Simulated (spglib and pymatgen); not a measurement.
## VOF in P4₁2₁2

Space group P4₁2₁2 (No. 92); a = 4.632 Å, b = 4.632 Å, c = 6.127 Å, α = 90.00°, β = 90.00°, γ = 90.00°

```
atom  site  symmetry       x       y       z
----  ----  --------  ------  ------  ------
V       4a       ..2  0.4703  0.4703  0.0000
O       4a       ..2  0.1827  0.1827  0.0000
F       4a       ..2  0.2091  0.2091  0.5000
```

### Question
Expand the sites to the full conventional cell.

### Answer
12 atoms, in fractional coordinates:

| atom | x | y | z |
|---|---|---|---|
| V | 0.0297 | 0.9703 | 0.2500 |
| V | 0.4703 | 0.4703 | 0.0000 |
| V | 0.5297 | 0.5297 | 0.5000 |
| V | 0.9703 | 0.0297 | 0.7500 |
| O | 0.1827 | 0.1827 | 0.0000 |
| O | 0.3173 | 0.6827 | 0.2500 |
| O | 0.6827 | 0.3173 | 0.7500 |
| O | 0.8173 | 0.8173 | 0.5000 |
| F | 0.2091 | 0.2091 | 0.5000 |
| F | 0.2909 | 0.7091 | 0.7500 |
| F | 0.7091 | 0.2909 | 0.2500 |
| F | 0.7909 | 0.7909 | 0.0000 |

Coordinates from mp-754589 of the Materials Project (computed, not measured). (spglib and pymatgen; tolerance 0.01 Å.)
